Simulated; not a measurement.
Input (BLYP/def2-TZVPD):

Input for the program:
```yaml
crystal:
  periodic: [false, false, false]
  atoms:
    - {symbol: Al, position_ang: [0.14693981, 0.02900004, 0.04566136]}
    - {symbol: H, position_ang: [-0.74395545, -1.40050870, -0.20653710]}
    - {symbol: H, position_ang: [-1.16626205, 1.02350812, -0.38706056]}
basis:
  gaussian:
    orbitals: def2-TZVPD
hamiltonian:
  xc: {name: BLYP}
total_charge: -1
output: {forces: true}
```

End of the output:

```
integrals: 0.01 GiB planned
366 factors; their error is unknown
mean field: 0.10 GiB planned
mean field evaluation 1: about -6628.0615 eV, gradient 1.3e1 eV
mean field evaluation 2: about -6628.2048 eV, gradient 1.1e1 eV
mean field evaluation 4: about -6628.6425 eV, gradient 1.7e-1 eV
mean field evaluation 8: about -6628.6406 eV, gradient 1.7e-2 eV
mean field evaluation 16: about -6628.6406 eV, gradient 1.3e-5 eV
mean field -6628.64062245 eV, -243.5980498209 hartree, gradient 1.3e-5 eV, S^2 0.000000; 0 other end points of the search recorded, 0 dependent functions left out
the calculation of the forces begins
reference -6628.64089967 eV, -243.5980600087 hartree; 8, 8 occupied and 53, 53 virtual orbitals, 366 factors
Total energy: -6628.64089967 eV, -243.5980600087 hartree
Atom 0 at     0.146940     0.029000     0.045661 Å, force     0.035571     0.007020     0.011054 eV/Å
Atom 1 at    -0.743955    -1.400509    -0.206537 Å, force    -0.010881    -0.043143    -0.002575 eV/Å
Atom 2 at    -1.166262     1.023508    -0.387061 Å, force    -0.024690     0.036123    -0.008478 eV/Å
Dipole moment:    -0.084559    -0.016689    -0.026277 e Å
```
